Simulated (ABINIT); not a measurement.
A self-consistent single point of MoSi2 (I4mm, 3 atoms in the cell) with ABINIT.

Level of theory: PBE, PAW (JTH v2.0 PBE PAW) (plane waves; ABINIT).

The change in words: lattice scaled by 0.98; tsmear: 0.1 eV → 0.05 eV. Reference geometry:
```
MoSi2
1.0
   -1.59698     1.59698     3.90537
    1.59698    -1.59698     3.90537
    1.59698     1.59698    -3.90537
Si Mo
2 1
Direct
  0.67140   0.67140   0.00000
  0.33500   0.33500   0.00000
  0.00000   0.00000   0.00000
```

Reference input (self-consistent single point, DFT, PBE, plane waves, PAW (JTH v2.0 PBE PAW)): pseudos = [Si.GGA_PBE-JTH.xml, Mo.GGA_PBE-JTH.xml]; ecut = 20 Ha; pawecutdg = 40 Ha; pawxcdev = 0; occopt = 7; tsmear = 0.1 eV; ngkpt = 7 7 7; nshiftk = 1; shiftk = 0 0 0; potentials = JTH v2.0 PBE PAW; nband = 16; kptopt = 1. This run's input differs from it in these lines:

```diff
@@ -3,7 +3,7 @@
 pseudos "Si.GGA_PBE-JTH.xml, Mo.GGA_PBE-JTH.xml"
-acell 8.5252857734 8.5252857734 8.5252857734
+acell 8.3547799089 8.3547799089 8.3547799089
 rprim
-        -0.3539875915    0.3539875915    0.8656705898
-         0.3539875915   -0.3539875915    0.8656705898
-         0.3539875915    0.3539875915   -0.8656705898
+        -0.3539877109    0.3539877109    0.8656704922
+         0.3539877109   -0.3539877109    0.8656704922
+         0.3539877109    0.3539877109   -0.8656704922
 natom 3
@@ -13,4 +13,4 @@
 xcart
-         0.0000000000   -0.0000000000    9.9099984895
-         0.0000000000   -0.0000000000    4.9446597399
+         0.0000000000    0.0000000000    9.7117972510
+         0.0000000000    0.0000000000    4.8457659120
          0.0000000000    0.0000000000    0.0000000000
@@ -20,3 +20,3 @@
 occopt 7
-tsmear 0.1 eV
+tsmear 0.05 eV
 nband 16
```

Output, abridged:

```
--- !BeginCycle
solver: {iscf: 17, nstep: 80, nline: 4, wfoptalg: 10, }
tolerances: {tolvrs: 1.00E-12, }
...

     iter   Etot(hartree)      deltaE(h)  residm     nres2
 ETOT  1  -76.520928303907    -7.652E+01 1.228E+00 1.476E+01
 ETOT  2  -76.864516771069    -3.436E-01 4.979E-02 1.685E+00
 ETOT  3  -76.863845652218     6.711E-04 3.450E-02 3.564E-01
 ETOT  4  -76.864024219206    -1.786E-04 1.720E-03 8.574E-02
 ETOT  5  -76.864294952247    -2.707E-04 1.494E-03 5.187E-03
   [... 25 lines left out ...]
 ETOT 31  -76.864611346621    -1.008E-10 3.213E-06 1.364E-10
 ETOT 32  -76.864611346685    -6.372E-11 2.487E-06 6.868E-12
 ETOT 33  -76.864611346726    -4.057E-11 1.813E-06 5.780E-11
 ETOT 34  -76.864611346751    -2.584E-11 1.401E-06 4.826E-13
 At SCF step   34       nres2   =  4.83E-13 < tolvrs=  1.00E-12 =>converged.

 Cartesian components of stress tensor (hartree/bohr^3)
  sigma(1 1)= -6.54201718E-04  sigma(3 2)=  0.00000000E+00
  sigma(2 2)= -6.54201718E-04  sigma(3 1)=  0.00000000E+00
  sigma(3 3)= -7.71334554E-04  sigma(2 1)=  0.00000000E+00

 ----iterations are completed or convergence reached----

 reduced coordinates (array xred) for    3 atoms
       0.671400999988      0.671400999988      0.000000000000
       0.334999999994      0.334999999994      0.000000000000
       0.000000000000      0.000000000000      0.000000000000
 cartesian forces (eV/Angstrom) at end:
    1     -0.00000000000000    -0.00000000000000    -0.62326057715812
    2      0.00000000000000     0.00000000000000     0.18672373690356
   [... lines left out ...]
 Fermi (or HOMO) energy (hartree) =   0.48688   Average Vxc (hartree)=  -0.46138
 Fermi (or HOMO) energy (eV) =  13.24875   Average Vxc (eV)= -12.55470
   [... lines left out ...]
'-kT*entropy'       : -2.62930820293157E-05
total_energy        : -7.68646113694517E+01
total_energy_eV     : -2.09159244522387E+03
...

-Cartesian components of stress tensor (GPa)         [Pressure=  2.0396E+01 GPa]
- sigma(1 1)= -1.92472758E+01  sigma(3 2)=  0.00000000E+00
- sigma(2 2)= -1.92472758E+01  sigma(3 1)=  0.00000000E+00
- sigma(3 3)= -2.26934423E+01  sigma(2 1)=  0.00000000E+00

 Calculation completed.
```

The run converged in 34 iterations. Against the reference run the free energy rises by 59.3 meV/atom, the pressure goes from 4.65 to 20.40 GPa and the largest force goes from 0.644 to 0.623 eV/Å.

The starting cell has typed, rounded lattice constants, without a prior relaxation at this level. Its lattice was rescaled by up to half a per cent. One atom was moved a little off its site on purpose. For this run, on top of that: lattice scaled by 0.98. Spin polarisation is off. With a pressure of about 20 GPa the cell is away from its equilibrium volume at this level.

Cost on one core of a shared machine: roughly 5 min.
